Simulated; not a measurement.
Density of states of TaC (Pm-3m, 2 atoms in the cell).

```yaml
crystal:
  lattice:
    - [2.90745, 0.00000, 0.00000]
    - [0.00000, 2.90745, 0.00000]
    - [0.00000, 0.00000, 2.90745]
  atoms:
    - { symbol: Ta, position: [0.00000, 0.00000, 0.00000] }
    - { symbol: C, position: [0.50000, 0.50000, 0.50000] }
```

Method of the run: PBEsol, default PAW files made with PBE (plane waves).

SCF settings: basis.ecutwfc = 30.9 Ry; kpoints.mp_grid.grid = 8 8 8; hamiltonian.xc = pbesol; hamiltonian.pseudopotentials = {kind: paw} (the program's default PAW files); scf.occupations.method = fermi_dirac; scf.occupations.width = 0.0073 Ry. Keys of the DOS step: output.dos.nscf_kmesh.grid = 12 12 12.

The starting cell was generated: these elements placed on a structure prototype, without a prior relaxation; it need not be a known phase or ordering of this composition. Spin-orbit coupling is off. Spin polarisation is off.

Total DOS (both spins), as means of the tabulated values in each energy bin; the zero is the program's Fermi level or highest filled level, and the curve is cut to this window:

```
E (eV) | states/eV/cell
    -7.75 |  0.02
    -7.25 |  0.00
    -6.75 | # 0.06
    -6.25 | ## 0.18
    -5.75 | ### 0.31
    -5.25 | ######## 0.72
    -4.75 | ################ 1.46
    -4.25 | ############# 1.22
    -3.75 | ######### 0.85
    -3.25 | ########## 0.90
    -2.75 | ################ 1.46
    -2.25 | ########## 0.94
    -1.75 | ###### 0.55
    -1.25 | ############# 1.19
    -0.75 | ############################## 2.77
    -0.25 | ############### 1.42
     0.25 | ########### 1.03
     0.75 | ##### 0.48
```

Around zero the curve holds about 1.3 states/eV/cell.

Keys are those of the program.
